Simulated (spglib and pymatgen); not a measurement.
```cif
data_Ni28P28
_chemical_formula_sum 'Ni28 P28'
_space_group_name_H-M_alt 'Cmc21'
_space_group_IT_number 36
_space_group_name_Hall 'C 2c -2'
_cell_length_a 23.88683
_cell_length_b 5.93755
_cell_length_c 4.88309
_cell_angle_alpha 90.000
_cell_angle_beta 90.000
_cell_angle_gamma 90.000
loop_
_atom_site_label
_atom_site_type_symbol
_atom_site_symmetry_multiplicity
_atom_site_Wyckoff_symbol
_atom_site_fract_x
_atom_site_fract_y
_atom_site_fract_z
_atom_site_occupancy
Ni1 Ni 8 b 0.43770 0.05350 0.42530 1
Ni2 Ni 8 b 0.14840 0.05620 0.41150 1
Ni3 Ni 8 b 0.20640 0.44180 0.37920 1
Ni4 Ni 4 a 0.00000 0.04950 0.89740 1
P1 P 8 b 0.43160 0.31450 0.09590 1
P2 P 8 b 0.14560 0.30700 0.06790 1
P3 P 8 b 0.28940 0.30690 0.22230 1
P4 P 4 a 0.00000 0.31260 0.23450 1
```

### Question
Compute the powder pattern for neutron radiation (λ = 1.5401 Å).

### Answer
Simulated powder pattern, neutron, λ = 1.5401 Å (kinematic, ideal powder, no thermal factors, coherent scattering alone; the 30 strongest lines at most, above 1 %, up to 2θ = 90°):

```json
[
 {"2θ (°)": "30.07", "I/Imax (%)": "10", "hkl": "(020)"},
 {"2θ (°)": "30.17", "I/Imax (%)": "61", "hkl": "(710)"},
 {"2θ (°)": "35.34", "I/Imax (%)": "13", "hkl": "(021)"},
 {"2θ (°)": "35.43", "I/Imax (%)": "26", "hkl": "(711)"},
 {"2θ (°)": "36.77", "I/Imax (%)": "19", "hkl": "(002)"},
 {"2θ (°)": "38.51", "I/Imax (%)": "27", "hkl": "(421)"},
 {"2θ (°)": "39.84", "I/Imax (%)": "7.2", "hkl": "(402)"},
 {"2θ (°)": "48.20", "I/Imax (%)": "49", "hkl": "(022)"},
 {"2θ (°)": "48.27", "I/Imax (%)": "100", "hkl": "(712)"},
 {"2θ (°)": "51.04", "I/Imax (%)": "45", "hkl": "(331)"},
 {"2θ (°)": "52.57", "I/Imax (%)": "42", "hkl": "(10 2 1)"},
 {"2θ (°)": "53.46", "I/Imax (%)": "38", "hkl": "(730)"},
 {"2θ (°)": "53.62", "I/Imax (%)": "10", "hkl": "(10 0 2)"},
 {"2θ (°)": "53.66", "I/Imax (%)": "36", "hkl": "(14 0 0)"},
 {"2θ (°)": "56.93", "I/Imax (%)": "7.0", "hkl": "(731)"},
 {"2θ (°)": "60.00", "I/Imax (%)": "22", "hkl": "(313)"},
 {"2θ (°)": "61.34", "I/Imax (%)": "6.8", "hkl": "(332)"},
 {"2θ (°)": "65.41", "I/Imax (%)": "9.7", "hkl": "(13 1 2)"},
 {"2θ (°)": "65.90", "I/Imax (%)": "8.0", "hkl": "(14 2 1)"},
 {"2θ (°)": "66.82", "I/Imax (%)": "7.9", "hkl": "(14 0 2)"},
 {"2θ (°)": "67.74", "I/Imax (%)": "7.9", "hkl": "(441)"},
 {"2θ (°)": "74.98", "I/Imax (%)": "37", "hkl": "(14 2 2)"},
 {"2θ (°)": "76.65", "I/Imax (%)": "11", "hkl": "(333)"},
 {"2θ (°)": "78.22", "I/Imax (%)": "33", "hkl": "(10 4 1)+(004)"},
 {"2θ (°)": "80.29", "I/Imax (%)": "7.1", "hkl": "(20 0 0)"},
 {"2θ (°)": "84.80", "I/Imax (%)": "27", "hkl": "(351)"},
 {"2θ (°)": "86.01", "I/Imax (%)": "14", "hkl": "(024)"},
 {"2θ (°)": "86.06", "I/Imax (%)": "33", "hkl": "(714)"},
 {"2θ (°)": "86.72", "I/Imax (%)": "8.7", "hkl": "(750)"},
 {"2θ (°)": "87.32", "I/Imax (%)": "38", "hkl": "(17 3 1)"}
]
```

Structure: Materials Project mp-1194315, relaxed with DFT. (spglib and pymatgen; tolerance 0.01 Å.)
